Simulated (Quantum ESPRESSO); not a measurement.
**Quantum ESPRESSO run on CdIn (P1, 2 atoms in the cell): self-consistent single point**

Level of theory: PBEsol, GBRV 1.5 ultrasoft (PBESOL) pseudopotentials (plane waves; Quantum ESPRESSO).

Input as run:

```fortran
&control
   calculation = 'scf',
   prefix = 'run',
   outdir = './tmp',
   pseudo_dir = './',
   tprnfor = .true.,
   tstress = .true.,
/
&system
   ibrav = 0,
   nat = 2,
   ntyp = 2,
   ecutwfc = 40,
   ecutrho = 200,
   occupations = 'smearing',
   smearing = 'fermi-dirac',
   degauss = 0.0036749,
/
&electrons
   conv_thr = 1.0d-10,
   mixing_beta = 0.3,
/
ATOMIC_SPECIES
Cd   112.4140  cd_pbesol_v1.uspp.F.UPF
In   114.8180  in_pbesol_v1.4.uspp.F.UPF
CELL_PARAMETERS angstrom
   3.1401100000     0.0000000000     0.0000000000
  -1.5700550000     2.7194150000     0.0000000000
   0.0000000000     0.0000000000     5.7718500000
ATOMIC_POSITIONS alat
Cd    0.0069690000    0.0156958442    0.9027684320
In    0.4930315000    0.2729789984    0.0162837669
K_POINTS automatic
8 8 4  0 0 0
```

Output, abridged:

```
     G-vector sticks info
     --------------------
     sticks:   dense  smooth     PW     G-vecs:    dense   smooth      PW
     Sum         499     379    121                15823    11317    1993

     bravais-lattice index     =            0
     lattice parameter (alat)  =       5.9339  a.u.
     unit-cell volume          =     332.6075 (a.u.)^3
     number of atoms/cell      =            2
     number of atomic types    =            2
     number of electrons       =        25.00
     number of Kohn-Sham states=           17
     kinetic-energy cutoff     =      40.0000  Ry
     charge density cutoff     =     200.0000  Ry
     scf convergence threshold =      1.0E-10
     mixing beta               =       0.3000
     number of iterations used =            8  plain     mixing
     Exchange-correlation= SLA  PW   PSX  PSC
                           (   1   4  10   8   0   0   0)

     crystal axes: (cart. coord. in units of alat)
               a(1) = (   1.000000   0.000000   0.000000 )
               a(2) = (  -0.500000   0.866025   0.000000 )
               a(3) = (   0.000000   0.000000   1.838104 )

     reciprocal axes: (cart. coord. in units 2 pi/alat)
               b(1) = (  1.000000  0.577350 -0.000000 )
               b(2) = (  0.000000  1.154701  0.000000 )
               b(3) = (  0.000000 -0.000000  0.544039 )

     ./cd_pbesol_v1.uspp.F.UPF
     Pseudo is Ultrasoft + core correction, Zval = 12.0
     Using radial grid of  889 points,  6 beta functions with:
     Q(r) pseudized with  6 coefficients,  rinner =    1.000   1.000   1.000
                                                       1.000   1.000

     ./in_pbesol_v1.4.uspp.F.UPF
     Pseudo is Ultrasoft + core correction, Zval = 13.0
     Using radial grid of  889 points,  6 beta functions with:
     Q(r) pseudized with  6 coefficients,  rinner =    1.400   1.400   1.400
                                                       1.400   1.400

     atomic species   valence    mass     pseudopotential
     Cd               12.00   112.41400     Cd( 1.00)
     In               13.00   114.81800     In( 1.00)

     No symmetry found

   Cartesian axes

     site n.     atom                  positions (alat units)
         1        Cd     tau(   1) = (   0.0069690   0.0156958   0.9027684  )
         2        In     tau(   2) = (   0.4930315   0.2729790   0.0162838  )

     number of k points=   132  Fermi-Dirac smearing, width (Ry)=  0.0037

     Number of k-points >= 100: set verbosity='high' to print them.

     Dense  grid:    15823 G-vectors     FFT dimensions: (  27,  27,  50)

     Smooth grid:    11317 G-vectors     FFT dimensions: (  24,  24,  45)

     Initial potential from superposition of free atoms

     starting charge      23.0000, renormalised to      25.0000

     negative rho (up, down):  2.435E-02 0.000E+00

     Self-consistent Calculation

     iteration #  1     ecut=    40.00 Ry     beta= 0.30
     Davidson diagonalization with overlap
     ethr =  1.00E-02,  avg # of iterations =  3.4

     negative rho (up, down):  2.228E-02 0.000E+00

     total energy              =    -247.27729606 Ry
     estimated scf accuracy    <       3.27390508 Ry

     iteration #  2     ecut=    40.00 Ry     beta= 0.30
     Davidson diagonalization with overlap
     ethr =  1.00E-02,  avg # of iterations =  2.0

     negative rho (up, down):  2.221E-02 0.000E+00

     total energy              =    -247.62588409 Ry
     estimated scf accuracy    <       0.23351849 Ry

     iteration #  3     ecut=    40.00 Ry     beta= 0.30
     Davidson diagonalization with overlap
     ethr =  9.34E-04,  avg # of iterations =  2.0

     negative rho (up, down):  2.233E-02 0.000E+00

     total energy              =    -247.65897424 Ry
     estimated scf accuracy    <       0.02032792 Ry

   [... 7 blocks of this kind left out ...]

     iteration # 11     ecut=    40.00 Ry     beta= 0.30
     Davidson diagonalization with overlap
     ethr =  5.31E-11,  avg # of iterations =  3.7

     negative rho (up, down):  2.268E-02 0.000E+00

     total energy              =    -247.65961730 Ry
     estimated scf accuracy    <          6.4E-10 Ry

     iteration # 12     ecut=    40.00 Ry     beta= 0.30
     Davidson diagonalization with overlap
     ethr =  2.58E-12,  avg # of iterations =  4.3

     negative rho (up, down):  2.268E-02 0.000E+00

     End of self-consistent calculation

     Number of k-points >= 100: set verbosity='high' to print the bands.

     the Fermi energy is    10.3756 ev

!    total energy              =    -247.65961731 Ry
     estimated scf accuracy    <          8.4E-11 Ry
     smearing contrib. (-TS)   =      -0.00061817 Ry
     internal energy E=F+TS    =    -247.65899914 Ry

     The total energy is F=E-TS. E is the sum of the following terms:
     one-electron contribution =     -60.65341935 Ry
     hartree contribution      =      53.00457437 Ry
     xc contribution           =     -76.38813385 Ry
     ewald contribution        =    -163.62202029 Ry

     convergence has been achieved in  12 iterations

     negative rho (up, down):  2.268E-02 0.000E+00

     Forces acting on atoms (cartesian axes, Ry/au):

     atom    1 type  1   force =    -0.00009832   -0.00010743    0.00602325
     atom    2 type  2   force =     0.00009832    0.00010743   -0.00602325

     Total force =     0.008521     Total SCF correction =     0.000041

     negative rho (up, down):  2.268E-02 0.000E+00
          total   stress  (Ry/bohr**3)                   (kbar)     P=      -20.04
  -0.00015528  -0.00000349  -0.00000167          -22.84       -0.51       -0.25
  -0.00000349  -0.00013588  -0.00000263           -0.51      -19.99       -0.39
  -0.00000167  -0.00000263  -0.00011751           -0.25       -0.39      -17.29

   JOB DONE.
```

The run converged in 12 iterations.

The starting cell comes from a database of computed structures (which also holds hypothetical and non-ambient phases and stackings), without a prior relaxation at this level. Its atoms were displaced at random from the sites of space group no. 187.

Cost on one core of a shared machine: roughly 2 min.
